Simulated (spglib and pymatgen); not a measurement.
Simulated powder pattern, Cu Kα1, λ = 1.54056 Å (kinematic, ideal powder, no thermal factors, no anomalous dispersion; the 14 strongest lines at most, above 1 %, up to 2θ = 90°):

```tsv
2θ (°)	I/Imax (%)
26.75	21
30.99	100
44.39	75
52.59	10
55.12	26
64.58	12
71.21	4.2
73.35	33
81.73	25
87.89	3.4
```

Q: Pick the candidate that matches the pattern.
A. TbTe, Fm-3m (No. 225), a = b = c = 6.1658 Å, α = β = γ = 90.00°
B. ZnSe, F-43m (No. 216), a = b = c = 5.6649 Å, α = β = γ = 90.00°
C. CdSe, F-43m (No. 216), a = b = c = 6.1405 Å, α = β = γ = 90.00°
D. TbSe, Fm-3m (No. 225), a = b = c = 5.7673 Å, α = β = γ = 90.00°

A: D, TbSe, Fm-3m (No. 225), a = b = c = 5.7673 Å, α = β = γ = 90.00°

Other candidates: TbTe, DFT-relaxed, Materials Project mp-1176; CdSe, DFT-relaxed, Materials Project mp-2691; ZnSe, DFT-relaxed, Materials Project mp-1190.

Coordinates from mp-1561 of the Materials Project (computed, not measured). Analysis: spglib and pymatgen, 0.01 Å.
